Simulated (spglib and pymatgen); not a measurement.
Space group I4/mcm (No. 140); a = 8.0971 Å, b = 8.0971 Å, c = 23.1585 Å, α = 90.00°, β = 90.00°, γ = 90.00°

```json
[
 {"atom": "Pr", "site": "16l", "symmetry": "..m", "x": "0.3361", "y": "0.1639", "z": "0.1876"},
 {"atom": "Pr", "site": "8f", "symmetry": "4..", "x": "0.0000", "y": "0.0000", "z": "0.1071"},
 {"atom": "Zn", "site": "4a", "symmetry": "422", "x": "0.0000", "y": "0.0000", "z": "0.2500"},
 {"atom": "Fe", "site": "16l", "symmetry": "..m", "x": "0.3215", "y": "0.1785", "z": "0.0592"},
 {"atom": "Fe", "site": "16k", "symmetry": "m..", "x": "0.0665", "y": "0.2103", "z": "0.0000"},
 {"atom": "Fe", "site": "16l", "symmetry": "..m", "x": "0.1134", "y": "0.3866", "z": "0.0946"},
 {"atom": "Fe", "site": "4d", "symmetry": "m.mm", "x": "0.0000", "y": "0.5000", "z": "0.0000"}
]
```

### Question
List the strongest reflections for Mo Kα radiation (λ = 0.71073 Å).

### Answer
Simulated powder pattern, Mo Kα, λ = 0.71073 Å (kinematic, ideal powder, no thermal factors, no anomalous dispersion; the 30 strongest lines at most, above 1 %, up to 2θ = 45°):

```csv
2θ (°),d (Å),I/Imax (%),hkl
3.52,11.579,47,(002)
11.40,3.578,15,(211)
12.45,3.278,88,(213)
14.26,2.863,32,(220)
14.31,2.853,98,(215)
14.62,2.794,28,(206)
15.81,2.583,37,(118)
15.96,2.561,100,(310)
16.34,2.500,19,(312)
16.73,2.442,29,(217)
17.36,2.355,75,(208)
17.46,2.342,41,(314)
17.65,2.316,30,(0 0 10)
19.17,2.134,23,(316)
19.51,2.098,51,(219)
20.26,2.021,24,(325)
20.93,1.957,53,(411)
21.46,1.909,16,(330)
22.64,1.811,28,(420)
22.67,1.808,26,(415)
23.98,1.711,20,(336)
24.74,1.659,29,(408)
25.69,1.598,21,(2 1 13)
25.77,1.593,43,(338)
28.78,1.430,15,(525)
29.58,1.392,15,(518)
29.64,1.389,33,(3 1 14)+(444)
29.65,1.389,15,(530)
30.54,1.350,15,(600)
35.34,1.171,22,(628)
```

Coordinates from mp-1197005 of the Materials Project (computed, not measured). (spglib and pymatgen; tolerance 0.01 Å.)
